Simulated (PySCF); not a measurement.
Gas-phase reaction: 2 SiHCl2 + Si2H5 ⇌ 4 SiHCl + 3 H

Computed with PySCF (xtb for GFN2) and rigid-rotor harmonic-oscillator thermochemistry at 1 bar. † marks an energy on the PBE0/def2-TZVP geometry and frequencies; other levels use their own. MP2 and CCSD(T) freeze the core. Open shells (unrestricted): SiHCl2 (multiplicity 2), Si2H5 (multiplicity 2), H (multiplicity 2); the rest are closed-shell singlets. GFN2 has no spin-polarisation term. SiHCl2, Si2H5, SiHCl: computed as isolated molecules; such fragments, hydroxides, amides, oligomers or adducts are transient or little studied in the gas. MP2 isn't extrapolated to the basis-set limit. CCSD(T) isn't extrapolated to the basis-set limit.

```csv
level,"ΔH°(298 K), kJ"
CCSD(T)/def2-SVP†,910
GFN2-xTB,972
HF/def2-TZVP†,(withheld)
MP2/def2-SVP†,938
ωB97X-V/def2-TZVP†,(withheld)
```

Question: What belongs in the gaps?

Answer: 
- HF/def2-TZVP†, ΔH°(298 K), kJ: 893
- ωB97X-V/def2-TZVP†, ΔH°(298 K), kJ: 989
